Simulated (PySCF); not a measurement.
Gas-phase reaction: Al + 5 Al(CH3)3 ⇌ 6 AlH(CH3)2 + C3H3 (propargyl)

Computed with PySCF and rigid-rotor harmonic-oscillator thermochemistry at 1 bar. † marks an energy on the PBE0/def2-TZVP geometry and frequencies; other levels use their own. MP2 and CCSD(T) freeze the core. Open shells (unrestricted): Al (multiplicity 2), C3H3 (propargyl) (multiplicity 2); the rest are closed-shell singlets. Spin-orbit splitting is ignored; it lowers the true energy and changes the entropy of Al. AlH(CH3)2: computed as isolated molecules; such fragments, hydroxides, amides, oligomers or adducts are transient or little studied in the gas. MP2 isn't extrapolated to the basis-set limit. CCSD(T) isn't extrapolated to the basis-set limit. Warning, large T1 diagnostic: C3H3 (propargyl) (CCSD(T)/def2-SVP†). Warning, spin contamination: C3H3 (propargyl) (CCSD(T)/def2-SVP†, MP2/def2-SVP†).

```
level               ΔH°(298 K), kJ
------------------  --------------
CCSD(T)/def2-SVP†              [?]
M06-2X/def2-TZVP†              362
MP2/def2-SVP†                  [?]
PBE/def2-SVP                   324
PBE/def2-TZVP†                 329
PBE0/def2-QZVP†                347
PBE0/def2-TZVP                 345
r2SCAN/def2-TZVP†              [?]
LDA/def2-TZVP†                 383
ωB97X-V/def2-TZVP†             [?]
```

Q: Fill in the missing entries.

A: 
- CCSD(T)/def2-SVP†, ΔH°(298 K), kJ: 311
- MP2/def2-SVP†, ΔH°(298 K), kJ: 353
- r2SCAN/def2-TZVP†, ΔH°(298 K), kJ: 319
- ωB97X-V/def2-TZVP†, ΔH°(298 K), kJ: 328
